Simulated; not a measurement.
**InAg (Pm-3m): a soft mode frozen in**

Which phase does InAg (Pm-3m) fall into along its unstable mode, and how much energy does it gain?

Main program and level: unnamed code; DFT PBEsol, scalar-relativistic, plane waves, PAW; PAW set soft_1.

**1. The structure**

The structure is cubic, space group Pm-3m (No. 221). The conventional cell has a = 3.424 Å, b = 3.424 Å, c = 3.424 Å, α = 90.00°, β = 90.00°, γ = 90.00°. Nearest to In lie 8 Ag at 2.97 Å. Ag has 8 In at 2.97 Å nearest. Farther neighbours are not listed.

**2. The dispersion**

The cell comes from relaxations at this level that are not shown. Stability and thermal properties need the whole zone. Linear response on a 4×4×4 q mesh gives force constants as far as a supercell of that size would.

input.yaml reads:

```yaml
crystal:
  lattice:
    - [3.4242816456, 0.0, 0.0]
    - [0.0, 3.4242816456, 0.0]
    - [0.0, 0.0, 3.4242816456]
  atoms:
    - { symbol: In, position: [0.5, 0.5, 0.5] }
    - { symbol: Ag, position: [0.0, 0.0, 0.0] }
kpoints:
  mp_grid: { grid: [12, 12, 12] }
hamiltonian:
  xc: pbesol
  pseudopotentials: { kind: paw, paw: { folder: soft_1 }, xc_functional: pbe }
scf:
  occupations: { method: methfessel_paxton, width: 0.2 }
output:
  eigenvalues: true
phonons:
  method: dfpt
  qmesh: [4, 4, 4]
  temperatures: { t_max: 1000, t_step: 50 }
  qpath:
    path:
      - [[0.0, 0.0, 0.0], [0.0, 0.5, 0.0], [0.5, 0.5, 0.0], [0.0, 0.0, 0.0], [0.5, 0.5, 0.5], [0.0, 0.5, 0.0]]
      - [[0.5, 0.5, 0.5], [0.5, 0.5, 0.0]]
    npoints: 10
```

Launch:

```sh
$ dft run input.yaml --threads 4 --pin off --max-ram 10240MiB --backend cpu --events-out ev --progress --plain --runs-dir out
```

Numbers of over 12 decimals in the logs are rounded to 6 here.

The log of the run:

```text
Engine: dft, aarch64-unknown-linux-gnu
Pseudopotentials: kind: paw
Pseudopotential: In, paw, valence charge 13, recommended cutoff 420 eV (normal), soft_1/In.paw
Pseudopotential: Ag, paw, valence charge 19, recommended cutoff 420 eV (normal), soft_1/Ag.paw
Functional definition: PBEsol
  exchange = pbesol_x
  correlation = pbesol_c
Crystal: 2 atoms, lattice volume = 40.152 Å³
Basis set: ecut = 420 eV, 751 PW (Γ), exchange–correlation on 48×48×48 points (8 copies of the dense FFT grid, shifted against one another)
Bands: 20, of which v1, the nominal top of the filled ones, is band 16 counted from 1 (15 counted from 0)
Symmetry: 48 space group operations
k-points: 84 of 1728
Non-local potential: In, projectors of the file, l = 0: 2, l = 1: 2, l = 2: 2, l = 3: 1
Non-local potential: Ag, projectors of the file, l = 0: 3, l = 1: 2, l = 2: 2, l = 3: 1
PAW form: soft (Blöchl's): semilocal exchange-correlation on the pseudo side does not see the compensation charge
PAW frozen core: In, regenerated for the run's functional, and the local potential with it (the file was generated under x = pbe(κ = 0.804, μ = 0.219515), c = pbe(β = 0.066725))
PAW frozen core: Ag, regenerated for the run's functional, and the local potential with it (the file was generated under x = pbe(κ = 0.804, μ = 0.219515), c = pbe(β = 0.066725))
PAW one-centre angular grid: In, 590 points (default); XC on 64 Gauss nodes
PAW one-centre angular grid: Ag, 590 points (default); XC on 64 Gauss nodes
Initial density: superposition of atomic densities (chi_scale 0.1, normalization cell, long waves kept (reshape's long-wave potential 0.00 eV rms))
Initial wavefunctions: pseudopotential atomic-orbital guess
Functional: x = pbesol(κ = 0.804, μ = 0.123457), c = pbesol(β = 0.046)
SCF iter   1: F=—  HF=-13048.487160 eV  |F-HF|=—  |Δ(HF+E_count)|=         —  Δρ=8.12e-2  dr2=3.32e0  ethr=3.10e-3  ⟨swp⟩=5.0  Hψ=6921  notcnv=0
preconditioner: auto → Kerker (q_TF=auto, 2.627 Å⁻¹)  [metal: Δε(μ)=0.012 eV  Ē_g=13.422 eV  σ=0.200 eV  W_gap=0.05  n_scr=18 (ndim 8)  ℏωp=28.7 eV  f_vac=0.000  D(μ)=0.82/eV (n_scr^D=6)]
SCF iter   2: F=—  HF=-13047.761769 eV  |F-HF|=—  |Δ(HF+E_count)|=   7.25e-1  S|Δr|=    0.00e0  Δρ=2.03e-2  dr2=1.70e-1  ethr=3.10e-3  ⟨swp⟩=2.0  Hψ=3823  notcnv=0  defer=6
SCF iter   3: F=—  HF=-13047.718738 eV  |F-HF|=—  |Δ(HF+E_count)|=   4.30e-2  S|Δr|=    0.00e0  Δρ=1.10e-2  dr2=4.40e-2  ethr=5.33e-4  ⟨swp⟩=1.0  Hψ=2280  notcnv=0  defer=6
SCF iter   4: F=—  HF=-13047.711029 eV  |F-HF|=—  |Δ(HF+E_count)|=   7.71e-3  S|Δr|=    0.00e0  Δρ=2.47e-3  dr2=1.40e-3  ethr=1.38e-4  ⟨swp⟩=2.4  Hψ=2627  notcnv=0  defer=6
SCF iter   5: F=—  HF=-13047.711089 eV  |F-HF|=—  |Δ(HF+E_count)|=   5.97e-5  S|Δr|=    0.00e0  Δρ=4.00e-4  dr2=3.66e-5  ethr=4.37e-6  ⟨swp⟩=2.2  Hψ=3444  notcnv=0  defer=6
SCF iter   6: F=—  HF=-13047.711097 eV  |F-HF|=—  |Δ(HF+E_count)|=   7.91e-6  S|Δr|=    0.00e0  Δρ=1.44e-4  dr2=6.86e-6  ethr=1.14e-7  ⟨swp⟩=2.1  Hψ=2453  notcnv=0  defer=6
SCF iter   7: F=—  HF=-13047.711102 eV  |F-HF|=—  |Δ(HF+E_count)|=   5.56e-6  S|Δr|=    0.00e0  Δρ=2.31e-5  dr2=2.07e-7  ethr=2.14e-8  ⟨swp⟩=2.1  Hψ=2681  notcnv=0  defer=6
SCF iter   8: F=—  HF=-13047.711095 eV  |F-HF|=—  |Δ(HF+E_count)|=   6.73e-6  S|Δr|=    0.00e0  Δρ=4.37e-6  dr2=6.68e-9  ethr=6.46e-10  ⟨swp⟩=2.1  Hψ=2068  notcnv=0  defer=6
SCF iter   9: F=—  HF=-13047.711095 eV  |F-HF|=—  |Δ(HF+E_count)|=  2.55e-11  S|Δr|=    0.00e0  Δρ=5.24e-7  dr2=1.85e-10  ethr=2.09e-11  ⟨swp⟩=2.0  Hψ=2187  notcnv=0  defer=6
SCF iter  10: F=-13047.711095 eV  HF=-13047.711095 eV  |F-HF|=3.64e-12  |Δ(HF+E_count)|=  4.00e-11  S|Δr|=    0.00e0  Δρ=1.27e-7  dr2=9.46e-12  ethr=1.00e-12  ⟨swp⟩=6.0  Hψ=7283  notcnv=0
SCF 1 converged in 10 iterations: F = -13047.711095 eV  dr2 = 9.46e-12
  greatest PAW one-centre occupation: 1.001 electrons in one spin orbital (limit 2), on the Ag atom at site 1 (counted from 0), in its partial waves of l = 0
Initial density: read from a saved state, or passed on in memory by an earlier SCF of this step, an earlier step, the calling program or the single point that the run made first
iter 1 solved again at ethr=3.46e-9 eV; its pass at ethr=3.10e-3 eV (dr2=1.11e-6 eV) is discarded
SCF iter   1: F=—  HF=-13047.711096 eV  |F-HF|=—  |Δ(HF+E_count)|=         —  Δρ=1.64e-7  dr2=9.29e-12  ethr=3.46e-9  ⟨swp⟩=4.1  Hψ=12377  notcnv=0
eigensolver tolerance schedule: the retry pair's looser diagonalisation over-reported the residual by 119182.81 of it (diagonalisation noise at 0.15 of the residual, at the tolerance the schedule requests for it); recorded, not acted on — ethr = c·dr2/N_el stays at c = 1.0e-1
preconditioner: auto → Kerker (q_TF=auto, 2.627 Å⁻¹)  [metal: Δε(μ)=0.015 eV  Ē_g=13.917 eV  σ=0.200 eV  W_gap=0.06  n_scr=18 (ndim 8)  ℏωp=28.7 eV  f_vac=0.000  D(μ)=0.72/eV (n_scr^D=0)]
SCF iter   2: F=-13047.711095 eV  HF=-13047.711095 eV  |F-HF|=5.46e-12  |Δ(HF+E_count)|=   4.35e-7  S|Δr|=    0.00e0  Δρ=1.18e-7  dr2=7.55e-12  ethr=1.00e-12  ⟨swp⟩=5.9  Hψ=6584  notcnv=0
SCF 2 converged in 2 iterations: F = -13047.711095 eV  dr2 = 7.55e-12
phonons: the bands overlap, so this run is a metal and interpolates without the dipole-dipole term. If the crystal is really an insulator or semiconductor, its LO-TO splitting is missing
NSCF: frozen V_eff on 84 k-points
NSCF: frozen V_eff on 196 k-points
DFPT response loops at q = (0, 0, 0) (fractional): preconditioner auto → Kerker (q_TF=auto, 2.627 Å⁻¹) (partly filled bands, converged f_vac=0.000); β = 1.00, the filter's whole step (`scf.mixing.beta` (0.50) is not read by the response loops under this deck's `scf.mixing.preconditioner`; to damp them name `kerker` or `kerker_dos`, under which they read `scf.mixing.beta`, and type it under 1.00, their step now; both keys bind the ground state too); Broyden in place of MSR1
NSCF: frozen V_eff on 1176 k-points
DFPT response loops at q = (0, 0, 0.25) (fractional): mixed as the last ones told, above
NSCF: frozen V_eff on 686 k-points
DFPT response loops at q = (0, 0, -0.5) (fractional): mixed as the last ones told, above
NSCF: frozen V_eff on 2016 k-points
DFPT response loops at q = (0, 0.25, 0.25) (fractional): mixed as the last ones told, above
NSCF: frozen V_eff on 1176 k-points
DFPT response loops at q = (0, 0.25, -0.5) (fractional): mixed as the last ones told, above
NSCF: frozen V_eff on 686 k-points
DFPT response loops at q = (0, -0.5, -0.5) (fractional): mixed as the last ones told, above
NSCF: frozen V_eff on 1872 k-points
DFPT response loops at q = (0.25, 0.25, 0.25) (fractional): mixed as the last ones told, above
NSCF: frozen V_eff on 2016 k-points
DFPT response loops at q = (0.25, 0.25, -0.5) (fractional): mixed as the last ones told, above
NSCF: frozen V_eff on 1176 k-points
DFPT response loops at q = (0.25, -0.5, -0.5) (fractional): mixed as the last ones told, above
NSCF: frozen V_eff on 392 k-points
DFPT response loops at q = (-0.5, -0.5, -0.5) (fractional): mixed as the last ones told, above
SCF converged after 10 iterations
Stability not checked: this state was not tested for a lower state beside it, because cold or Methfessel-Paxton smearing, or corrected tetrahedra, fill the levels in a way that the test cannot read (fill_not_monotonic; see scf.lower_state_search)
Free energy (F): -13047.711095 eV
Harris-Foulkes:  -13047.711095 eV  (|F-HF|=3.64e-12)
Internal energy: -13047.710535 eV  (E = F + TS)
E sigma→0 (E₀):  -13047.710955 eV
Entropy (-TS):   -0.000560 eV (-0.280 meV/atom)
Fermi energy:    14.507832 eV
--- Per-component energies (eV) ---
  E_band       = -272.808673
  E_kinetic    = 686.081380
  E_local      = -3299.535649  (includes V_loc(G=0)·N_el)
  E_nonlocal   = 362.735573
  E_hartree    = 1522.162171
  E_xc         = -300.587358
  E_vxc        = -291.517599  (∫ρ·V_xc dr)
  E_paw        = -8024.385413  (= ΣΔE_a)
  E_vpaw       = -774.897229  (= ΣTr[D̂ρ^β])
  E_aug_tail   = 0.000526  (compensation charges beyond the density's cutoff)
  E_ewald      = -3994.740408
  E_core_change = 0.558644  (= ΣΔE_core)
  E_smearing   = -0.000560  (= −TS)
  E_closure    = -0.000000  (closes the sum)
  Σ components = -13047.711095   (vs F -13047.711095, Δ=0.00e0)
--- Band table (eV; the first three rows and the last of 84) ---
  k-point 0: bands = [... 12 lower, 9.7781, 9.7781, 9.7781, 17.6137, 17.6137, 17.6137, 20.9086, 22.9390]
  k-point 1: bands = [... 12 lower, 9.7383, 9.7383, 9.7757, 16.7344, 17.7762, 17.7762, 21.3347, 22.9563]
  k-point 2: bands = [... 12 lower, 9.6336, 9.6336, 9.7689, 15.1373, 18.2478, 18.2478, 21.7078, 23.0081]
  k-point 83: bands = [... 12 lower, 10.1511, 10.1511, 13.3587, 16.8134, 16.8134, 16.8134, 16.9907, 16.9907]
--- Phonons (Γ-DFPT): 2 representative perturbations + reference (Σ response iterations 6) ---
  ASR residual: 1.814e-5 → 0.000e0 eV/Å²; symmetrization residual: 7.381e-6 eV/Å²
  ASR residual per site (eV/Å²): 1.26e-5 1.81e-5
  Γ frequencies (cm⁻¹): 0.00 0.00 0.00 105.24 105.24 105.24
--- Phonons (arbitrary-q DFPT): 10 irreducible q on the 4×4×4 mesh ---
  q = [0.0000, 0.0000, 0.0000] (star 1, of the zone-centre solve; hermiticity 6.52e-6, symmetrization 1.57e-11): -0.00 0.00 0.00 105.24 105.24 105.24
  q = [0.0000, 0.0000, 0.2500] (star 6, 4 solved perturbations in 1848 linear systems a pass and spin channel, the states on 588 of 1728 k-point pairs; hermiticity 1.67e-5, symmetrization 8.76e-12): 32.50 32.50 54.86 95.18 95.18 110.65
  q = [0.0000, 0.0000, -0.5000] (star 3, 4 solved perturbations in 1078 linear systems a pass and spin channel, the states on 343 of 1728 k-point pairs; hermiticity 1.80e-9, symmetrization 1.27e-8): 62.58 62.58 73.20 73.20 76.27 113.37
  q = [0.0000, 0.2500, 0.2500] (star 12, 4 solved perturbations in 3108 linear systems a pass and spin channel, the states on 1008 of 1728 k-point pairs; hermiticity 9.38e-6, symmetrization 2.07e-13): -27.06 47.55 67.64 88.47 101.60 121.66
  q = [0.0000, 0.2500, -0.5000] (star 12, 6 solved perturbations on 588 of 1728 k-point pairs; hermiticity 9.22e-6, symmetrization 6.56e-8): 22.27 44.02 71.52 74.35 119.08 130.04
  q = [0.0000, -0.5000, -0.5000] (star 3, 4 solved perturbations in 1078 linear systems a pass and spin channel, the states on 343 of 1728 k-point pairs; hermiticity 1.12e-5, symmetrization 2.62e-11): -47.05 -47.05 71.89 71.90 136.83 136.83
  q = [0.2500, 0.2500, 0.2500] (star 8, 2 solved perturbations on 936 of 1728 k-point pairs; hermiticity 4.25e-6, symmetrization 1.20e-11): 26.61 26.61 54.53 112.11 112.11 115.93
  q = [0.2500, 0.2500, -0.5000] (star 12, 4 solved perturbations in 3108 linear systems a pass and spin channel, the states on 1008 of 1728 k-point pairs; hermiticity 1.19e-5, symmetrization 1.21e-8): -14.68 39.10 64.49 90.44 119.96 124.74
  q = [0.2500, -0.5000, -0.5000] (star 6, 4 solved perturbations in 1848 linear systems a pass and spin channel, the states on 588 of 1728 k-point pairs; hermiticity 1.02e-5, symmetrization 3.81e-9): 9.60 9.60 70.89 91.09 125.94 125.94
  q = [-0.5000, -0.5000, -0.5000] (star 1, 2 solved perturbations on 196 of 1728 k-point pairs; hermiticity 9.52e-10, symmetrization 4.76e-10): 66.48 66.48 66.48 98.80 98.80 98.80
  sum rule: each row above includes the acoustic sum rule's correction from the zone centre's row sums; it moved no ω² by more than (0.21 cm⁻¹)²
  mesh force constants: q→R imaginary residual 4.24e-18; ASR residual 1.814e-5 → 0.000e0 eV/Å²; symmetrization residual 1.332e-15 eV/Å²
  interpolated dispersion: 62 rows × 6 modes
  density of states and harmonic sums: on the 20×20×20 q-mesh, interpolated from the force constants of a 4×4×4 supercell (no non-analytic term)
  largest difference from the sums on the solved wave vectors: F 3.30e-2 eV, S 4.26e-5 and C_V 9.56e-6 eV/K
  zero-point energy: 0.027064 eV/cell   skipped modes (ω ≤ 0): 178, of them read as no rigid motion or as one in doubt: 175 (6.263e-1 modes/cell left out, lowest -47.05 cm⁻¹)   left out of the sums: 1.04e-1 of the cell's modes: C_V's classical limit lies that fraction below 3 k_B per atom; for a crystal, a wire or a layer, F and S can be off by more, and a phonons.interpolated_qmesh denser along its periods is the remedy for the sampling
```

It took 4.8 min on 4 threads of Arm Neoverse V1, shared host; peak memory 2.1 GiB.

Reading the cycles: dr2 is the Hartree energy of the density residual (eV), the measure of convergence; HF is the Harris–Foulkes estimate of the energy, which meets the free energy F at convergence.

Numbers from this step:

| Property | Result |
| --- | --- |
| volume per atom | 20.08 Å³ |
| gap on the k-mesh | 0 eV |
| sum-rule residual before enforcement | 1.81e-5 eV/Å² |
| lowest frequency on the path | -47.05 cm⁻¹ |
| point group | m-3m |
| highest frequency on the path or at a solved wavevector | 136.8 cm⁻¹ |
| highest optical mode at the zone centre (no LO-TO term) | 105.2 cm⁻¹ |
| lowest optical zone-centre mode | 105.2 cm⁻¹ |
| lowest mode on the q mesh (acoustic modes at Γ apart) | -47.05 cm⁻¹ |

Frequencies (cm⁻¹) solved at each irreducible wavevector; negative means imaginary. Frequencies by wavevector, by row:

```tsv
q in reciprocal lattice units	star	mode 1	mode 2	mode 3	mode 4	mode 5	mode 6
0 0 0	1	0	0	0	105.2	105.2	105.2
0 0 0.25	6	32.5	32.5	54.9	95.2	95.2	110.7
0 0 -0.5	3	62.6	62.6	73.2	73.2	76.3	113.4
0 0.25 0.25	12	-27.1	47.5	67.6	88.5	101.6	121.7
0 0.25 -0.5	12	22.3	44	71.5	74.3	119.1	130
0 -0.5 -0.5	3	-47	-47	71.9	71.9	136.8	136.8
0.25 0.25 0.25	8	26.6	26.6	54.5	112.1	112.1	115.9
0.25 0.25 -0.5	12	-14.7	39.1	64.5	90.4	120	124.7
0.25 -0.5 -0.5	6	9.6	9.6	70.9	91.1	125.9	125.9
-0.5 -0.5 -0.5	1	66.5	66.5	66.5	98.8	98.8	98.8
```

Interpolated from a 4×4×4 q mesh. Phonon branches along the path, in cm⁻¹:

```tsv
point	branch 1	branch 2	branch 3	branch 4	branch 5	branch 6
Γ	0	0	0	105	105	105
halfway	32	32	55	95	95	111
X	63	63	73	73	76	113
halfway	22	44	72	74	119	130
M	-47	-47	72	72	137	137
halfway	-27	48	68	88	102	122
Γ	0	0	0	105	105	105
halfway	27	27	54	112	112	116
R	66	66	66	99	99	99
halfway	-15	39	64	90	120	125
X	63	63	73	73	76	113
jump to R	66	66	66	99	99	99
halfway	10	10	71	91	126	126
M	-47	-47	72	72	137	137
```

The phonon branches as a text plot (rows in cm⁻¹):

```
    133 |           *******                                   ***
    125 |         ***     ****           ***       ****      *
    118 |        *            *         *   *     **** **  **
    110 |  ******  *       **  **   ******** *   *    *  *
    102 |***      *          *  ****   *    *****      *  *
     95 |   **                **    ***          ***       ***
     87 |     *  *         ***                      **  *
     79 |      **        **                           ** *    **
     72 |      ***********    *      **                 ** ******
     64 |    ** ***       *  *         *     **************
     56 |   *  *  **       **  *        *   **        **
     49 |     *   *          *      *      *     *   * *
     41 |  * *            *     *        ** *     * *      *
     33 |   *      **         *          ***      **  *     *
     26 | *                    *   *    *
     18 |  *                    **     *
     10 |**                      *                 * *       *
      3 |*                        **
     -5 |                        *  ***
    -13 |            *   *      *                   *
    -20 |           *          *
    -28 |                  ****
    -36 |            **  **                                   *
    -43 |             ***                                      **
         Γ      X      M          Γ            R        X|R     M
```

Symmetry leaves 10 wavevectors to solve. The lowest mode among them, the acoustic zeros apart, lies at q = (0, -0.5, -0.5) and is imaginary, 47.0i cm⁻¹, so the energy falls along it.

**3. The mode frozen in, largest atomic shift 0 Å**

The mode followed lies at q = (0, -0.5, -0.5) with frequency 47.1i cm⁻¹ and is 2-fold degenerate, the softest among the wavevectors solved. At small amplitude the distorted cell has space group no. 51 by a symmetry search on the positions. The undistorted cell that holds it gives the zero of energy on the same k mesh.

System of this step: InAg. Symmetry: Pm-3m, No. 221, cubic system. The conventional cell has a = 3.424 Å, b = 3.424 Å, c = 3.424 Å, α = 90.00°, β = 90.00°, γ = 90.00°. Nearest to In lie 8 Ag at 2.97 Å. Ag has 8 In at 2.97 Å nearest. Farther neighbours are not listed.

input.yaml, the sections that differ from step 2:

```yaml
crystal:
  lattice:
    - [-3.4242816456, 0.0, 0.0]
    - [0.0, -3.4242816456, -3.4242816456]
    - [0.0, -3.4242816456, 3.4242816456]
  atoms:
    - { symbol: In, position: [0.5, 0.0, 0.5] }
    - { symbol: In, position: [0.5, 0.5, 0.0] }
    - { symbol: Ag, position: [1.0, 0.5, 0.5] }
    - { symbol: Ag, position: [1.0, 0.0, 0.0] }
kpoints:
  mp_grid: { grid: [12, 10, 10] }
output:
  forces: true
  stress: true
  eigenvalues: true
# hamiltonian, scf: as in step 2
# phonons: removed
```

The log of the run:

```text
[...]
Crystal: 4 atoms, lattice volume = 80.304 Å³
Basis set: ecut = 420 eV, 1535 PW (Γ), exchange–correlation on 48×72×72 points (8 copies of the dense FFT grid, shifted against one another)
Bands: 39, of which v1, the nominal top of the filled ones, is band 32 counted from 1 (31 counted from 0)
Symmetry: 32 space group operations
[...]
k-points: 147 of 1200
[...]
k-point 0: bands = [... 28 lower, 10.1314, 11.8027, 11.8027, 13.3841, 14.7919, 17.6126, 17.6126, 17.6130, ... 3 higher]
  k-point 1: bands = [... 28 lower, 10.0413, 11.2144, 11.9641, 13.7317, 15.2343, 17.2514, 17.3673, 17.7301, ... 3 higher]
  k-point 2: bands = [... 28 lower, 9.8407, 10.3432, 12.3765, 14.0116, 16.4703, 16.5362, 16.7577, 18.0693, ... 3 higher]
  k-point 146: bands = [... 28 lower, 11.8015, 11.8015, 11.8050, 11.8050, 13.3834, 13.3834, 14.7926, 14.7926, ... 3 higher]
[key lines of the parts left out:]
SCF converged after 8 iterations
Free energy (F): -26095.416611 eV
Fermi energy:    14.495165 eV
P = ⅓ Tr σ = -0.1131 GPa (-1.131 kbar)
```

Elapsed: 6.1 s, on 4 threads; peak memory 0.59 GiB.

Numbers from this step:

* pressure: -0.1131 GPa
* energy from the undistorted cell: 0 meV/atom

The run ends at a pressure of -0.11 GPa.

**4. The mode frozen in, largest atomic shift 0.32 Å**

The atoms are moved along the unstable eigenvector, the largest shift by 0.32 Å, with the cell fixed.

input.yaml, the sections that differ from step 3:

```yaml
crystal:
  lattice:
    - [-3.4242816456, 0.0, 0.0]
    - [0.0, -3.4242816456, -3.4242816456]
    - [0.0, -3.4242816456, 3.4242816456]
  atoms:
    - { symbol: In, position: [0.5, -0.0467415958, 0.5] }
    - { symbol: In, position: [0.5, 0.5467415958, 0.0] }
    - { symbol: Ag, position: [1.0, 0.4339206895, 0.5] }
    - { symbol: Ag, position: [1.0, 0.0660793105, 0.0] }
# kpoints, hamiltonian, scf, output: as in step 3
```

The log of the run:

```text
[...]
Crystal: 4 atoms, lattice volume = 80.304 Å³
Basis set: ecut = 420 eV, 1535 PW (Γ), exchange–correlation on 48×72×72 points (8 copies of the dense FFT grid, shifted against one another)
Bands: 39, of which v1, the nominal top of the filled ones, is band 32 counted from 1 (31 counted from 0)
Symmetry: 8 space group operations
[...]
k-points: 252 of 1200
[...]
k-point 0: bands = [... 28 lower, 10.0240, 11.7814, 12.1212, 13.1800, 14.5042, 17.6010, 18.2315, 18.3213, ... 3 higher]
  k-point 1: bands = [... 28 lower, 10.0607, 11.1949, 12.1950, 13.4413, 15.0137, 17.7161, 17.8406, 17.9385, ... 3 higher]
  k-point 2: bands = [... 28 lower, 10.0842, 10.3449, 12.4161, 13.6281, 16.1853, 17.0289, 17.3848, 18.0500, ... 3 higher]
  k-point 251: bands = [... 28 lower, 11.8524, 11.8524, 11.9020, 11.9020, 13.3096, 13.3096, 14.7405, 14.7405, ... 3 higher]
[key lines of the parts left out:]
SCF converged after 8 iterations
Free energy (F): -26095.490879 eV
Fermi energy:    14.423718 eV
P = ⅓ Tr σ = -0.0885 GPa (-0.885 kbar)
```

Elapsed: 11 s, on 4 threads; peak memory 0.77 GiB; 42 s of CPU time.

Numbers from this step:

| Quantity | Value |
| --- | --- |
| pressure | -0.08853 GPa |
| energy from the undistorted cell | -18.51 meV/atom |

The energy, extrapolated to zero smearing, is -18.51 meV/atom against the undistorted cell.

The run ends at a pressure of -0.09 GPa, with forces up to 0.077 eV/Å.

[end of part 1 of 3]

[Logs are printed without paths, hosts, clocks, repeated set-up lines and the standing remarks that a program may print on its own settings, such as how far it seeks lower states.]

[Hosts, paths, dates, database ids (printed as entryN), source tags and the programs' standing remarks are cut or masked in the printed files.]
